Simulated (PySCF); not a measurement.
Ga(OAc)2(OH), C4H7GaO5, SMILES [O]([Ga]([O]C(=O)C)[OH])C(C)=O, GFN2-xTB optimised geometry.

```
17

Ga    -0.37     0.00     0.00
O     -0.68     0.81    -1.86
C     -1.09     1.83    -1.27
C     -1.58     3.01    -2.03
O     -1.07     1.86     0.00
H     -2.34     3.54    -1.45
H     -1.98     2.70    -2.99
H     -0.74     3.69    -2.19
O      0.55    -0.06     1.89
C      1.63    -0.04     1.26
C      2.94    -0.07     1.99
O      1.62     0.00     0.00
H      3.73     0.27     1.33
H      3.13    -1.10     2.29
H      2.87     0.54     2.88
O     -1.46    -1.34    -0.03
H     -1.63    -1.86     0.76
```

Density from PySCF with PBE0/def2-SVP at that geometry.

Minimum of the electron density along straight lines between bonded atoms, close to the bond critical point (lines longer than 1.1 times the sum of covalent radii, or with two minima, are not listed):

```csv
bond,length / Å,ρ at the minimum / e bohr⁻³,∇²ρ there / e bohr⁻⁵,position (fraction from the first atom)
Ga1–O2,2.051,0.071,0.27,0.47
O2–C3,1.247,0.384,-0.06,0.67
C3–C4,1.496,0.263,-0.65,0.53
Ga1–O5,1.986,0.083,0.35,0.47
C3–O5,1.266,0.368,-0.17,0.33
C4–H6,1.086,0.278,-1.04,0.64
C4–H7,1.086,0.278,-1.05,0.64
C4–H8,1.089,0.273,-1.00,0.63
O9–C10,1.247,0.384,-0.07,0.67
C10–C11,1.497,0.262,-0.65,0.53
Ga1–O12,1.985,0.083,0.35,0.47
C10–O12,1.265,0.368,___,0.33
C11–H13,1.086,0.279,-1.05,0.64
C11–H14,1.089,0.273,-1.00,0.63
C11–H15,1.087,0.277,-1.04,0.64
Ga1–O16,1.734,___,___,0.48
O16–H17,0.957,0.355,-2.34,0.81
```

Problem. What belongs in the gaps?

Solution. 
- C10–O12, ∇²ρ there / e bohr⁻⁵: -0.16
- Ga1–O16, ρ at the minimum / e bohr⁻³: 0.144
- Ga1–O16, ∇²ρ there / e bohr⁻⁵: 0.97
